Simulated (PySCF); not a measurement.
Input file for PySCF: R-BP86/6-31G* on H4Si2 (SMILES [SiH2]=[SiH2]), a point of a bond scan (R = 2.915 Å).

```python
from pyscf import gto, scf, dft, mp
from pyscf.data.elements import chemcore

mol = gto.M(
    atom='''
    Si   -1.06324955   -0.03368643    0.18321606
    Si    1.80752424    0.05726693   -0.31146730
    H    -1.87855913    1.17243647   -0.07377181
    H    -1.80226870   -1.28606454   -0.08306329
    H     2.62283382   -1.14885597   -0.05447943
    H     2.54654339    1.30964504   -0.04518795
    ''',
    basis='6-31g*',
    cart=True,
    charge=0, spin=0, verbose=3, max_memory=1800)
mf = dft.RKS(mol, xc='b88,p86')
mf.conv_tol = 1e-8
mf.max_cycle = 100
mf.kernel()
if not mf.converged:
    mf = mf.newton().run(mf.mo_coeff, mf.mo_occ)
```

**Question.** Predict the final total energy.

**Answer.** -581.2725 hartree.
